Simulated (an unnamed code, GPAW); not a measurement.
# What relaxation does to the transmission of 10 junctions

A junction put together from bond lengths is quick to compute. How far is its transmission from that of the relaxed structure, and is geometry or basis the larger error?

Set-up. Relaxation with plane waves (unnamed code, PBE, force components under 0.03 eV/Å), lead ends held. Transmission: GPAW 26.7.0 in a basis of numerical atomic orbitals with PAW setups; lead and junction are solved self-consistently in repeated cells 9 Å or more across, their Hamiltonian and overlap matrices go into Green's functions with semi-infinite leads (ASE), and T is the Landauer transmission at zero bias, at the junction cell's Fermi level, for one spin or as the mean of both where a run is spin-polarised.

The runs side by side:

| junction | largest move (Å) | T as built, dzp | T relaxed, dzp | T relaxed, sz |
| --- | --- | --- | --- | --- |
| benzene-1,4-dithiol between two Ir chains | 1.27 | 1.01 | 0.956 | 0.945 |
| Rh chain with an N atom bridging one bond | 1.15 | 2.9 | 1.44 | 1.5 |
| 1,4-diethynylbenzene between two Al chains | 1.12 | 0.264 | 0.0599 | 0.0911 |
| Ir chain with CO on top of one atom | 1.09 | 3.77 | 2.81 | 2.79 |
| Ag chain with one P atom in line | 1.09 | 0.588 | 0.382 | 0.316 |
| ethene-1,2-dithiol between two Ir chains | 1.07 | 0.86 | 0.702 | 0.769 |
| furan-2,5-dithiol between two Pd chains | 0.78 | 0.402 | 0.0588 | 0.064 |
| 1,4-diethynylbenzene between two Ir chains | 0.65 | 0.241 | 0.789 | 0.631 |
| 1,4-dicyanobenzene between two Pd chains | 0.51 | 0.0985 | 0.036 | 0.0355 |
| 1,4-diisocyanobenzene between two Pd chains | 0.39 | 0.0374 | 0.00747 | 0.00689 |

**Reading.** Relaxation raises T in 1 junctions, lowers it in 9 and leaves it within 5 % in 0. The largest change as a ratio is for furan-2,5-dithiol between two Pd chains, from 0.402 to 0.0588. Moves over 0.6 Å, in 8 junctions, go beyond an adjustment of bond lengths: chain atoms buckled, a molecule turned or bonds were remade. In 10 of 10 cases the geometry matters more than the step from dzp to the minimal basis. The link between the largest move and the size of the change (r = −0.65) is weak or rests on one or two junctions.

What the numbers leave out: The cell length was held, so a junction may stay under tension or compression; one local minimum was found. An evenly spaced straight chain is an idealisation of an electrode: free chains dimerise or zigzag, and their density of states has sharper edges than a bulk metal's. No run was spin-polarised, so magnetic states weren't tested. Spin-orbit coupling is left out, which matters for the heavier atoms here. Junctions whose dzp lead is shut at the Fermi level or whose end layer misses the lead by over 0.25 eV were left out, as were moves over 1.5 Å.

Wall times in the study that this comes from, which may hold more runs than are used here (k-mesh 1×1×2), on shared hosts:

| program | run | level | formula | atoms | cutoff | basis | transverse mesh | hardware | runs | wall time |
| --- | --- | --- | --- | --- | --- | --- | --- | --- | --- | --- |
| unnamed code | relaxation of atoms | PBE | various | 17 to 30 | 420 eV | – | – | 4 threads of Arm Neoverse V1 | 6 | 4.9 to 13 min each |
| unnamed code | relaxation of atoms | PBE | Al7H2C5 | 28 | 420 eV | – | – | 4 threads of Intel Xeon Platinum 8488C (Sapphire Rapids) | 1 | 2.3 min |
| unnamed code | relaxation of atoms | PBE | Ag14P | 15 | 420 eV | – | – | 4 threads of AMD EPYC 7R43 (Zen 3) | 1 | 3.5 min |
| unnamed code | relaxation of atoms | PBE | HIr8CS; H2Pd16C4S2O | 22 to 25 | 420 eV | – | – | 4 threads of Arm Neoverse V2 | 2 | 2.8 to 10 min each |
